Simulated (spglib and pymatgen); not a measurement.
A powder of DyClO is trigonal.

Simulated powder pattern, Cu Kα, λ = 1.54184 Å (kinematic, ideal powder, no thermal factors, no anomalous dispersion; the 18 strongest lines at most, above 1 %, up to 2θ = 90°):

```tsv
2θ (°)	I/Imax (%)
9.35	100
18.77	10
27.91	65
28.31	14
30.00	8.6
31.49	64
35.19	39
38.07	12
42.11	9.6
44.69	18
48.02	32
49.04	11
53.12	10
56.46	9.3
56.69	13
58.56	11
62.86	15
79.02	9.1
```

Q: Assign Miller indices and find the cell.

A: Centring R, a = 3.7892 Å, b = 3.7892 Å, c = 28.3672 Å, α = 90.00°, β = 90.00°, γ = 120.00°. Lines: 9.35° (0003), 18.77° (0006), 27.91° (0 1 -1 2), 28.31° (0009), 30.00° (1 0 -1 4), 31.49° (0 1 -1 5), 35.19° (1 0 -1 7), 38.07° (0 0 0 12), 42.11° (1 0 -1 10), 44.69° (0 1 -1 11), 48.02° (1 1 -2 0), 49.04° (1 1 -2 3), 53.12° (0 1 -1 14), 56.46° (2 0 -2 2), 56.69° (1 1 -2 9), 58.56° (2 0 -2 5), 62.86° (1 1 -2 12), 79.02° (1 2 -3 5). The structure behind the pattern has space group R-3m, hexagonal axes (No. 166); the lines alone need not fix it.

The structure is the DFT-relaxed one (GGA, GGA+U or r2SCAN) of Materials Project entry mp-1178362. Worked out with spglib and pymatgen to 0.01 Å.
